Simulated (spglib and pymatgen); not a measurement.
## HoFeO$_{3}$ structure problem

HoFeO3: orthorhombic, a = 5.6006 Å, b = 7.6068 Å, c = 5.2564 Å, α = 90.00°, β = 90.00°, γ = 90.00°.

**Question.** Give the spacings of the planes (221) and (331) and the angle between them.

**Answer.** d(221) = 2.072 Å, d(331) = 1.445 Å, angle between normals 7.3°; both lie in the zone [-1 1 0].

**Question.** Compute d for (2 1 -1) and (3 -1 0) and their interplanar angle.

**Answer.** d(2 1 -1) = 2.351 Å, d(3 -1 0) = 1.813 Å, angle between normals 42.1°; both lie in the zone [-1 -3 -5].

**Question.** Give the spacings of the planes (1 -1 1) and (-2 1 1) and the angle between them.

**Answer.** d(1 -1 1) = 3.423 Å, d(-2 1 1) = 2.351 Å, angle between normals 111.2°; both lie in the zone [-2 -3 -1].

Coordinates from mp-19785 of the Materials Project (computed, not measured). Worked out with spglib and pymatgen to 0.01 Å.
